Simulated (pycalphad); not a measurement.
## Effect of Ti content in Nb-Ti

All values are pycalphad results on the COST 507 light-alloy database (1999) (1 atm), not direct measurements. The database dates from 1999; later assessments differ in places, in temperatures and in the compounds included. Phase fractions are per mole of atoms. Kinetics are ignored, which matters at the lower temperatures.

```json
[
 {"alloy": "Nb-22.5Ti (at.%)", "liquidus (K)": "2544", "first solid": "bcc", "solidus (K)": "2448", "phases at 900 K": "bcc 1.00"},
 {"alloy": "Nb-45Ti (at.%)", "liquidus (K)": "(withheld)", "first solid": "bcc", "solidus (K)": "(withheld)", "phases at 900 K": "bcc 1.00"},
 {"alloy": "Nb-67.5Ti (at.%)", "liquidus (K)": "2172", "first solid": "bcc", "solidus (K)": "2081", "phases at 900 K": "bcc 0.98, hcp 0.02"},
 {"alloy": "Nb-90Ti (at.%)", "liquidus (K)": "1979", "first solid": "bcc", "solidus (K)": "1967", "phases at 900 K": "hcp 0.74, bcc 0.26"}
]
```

Task: Some entries are withheld; supply them.

Result: 
- Nb-45Ti (at.%), liquidus (K): 2361
- Nb-45Ti (at.%), solidus (K): 2246
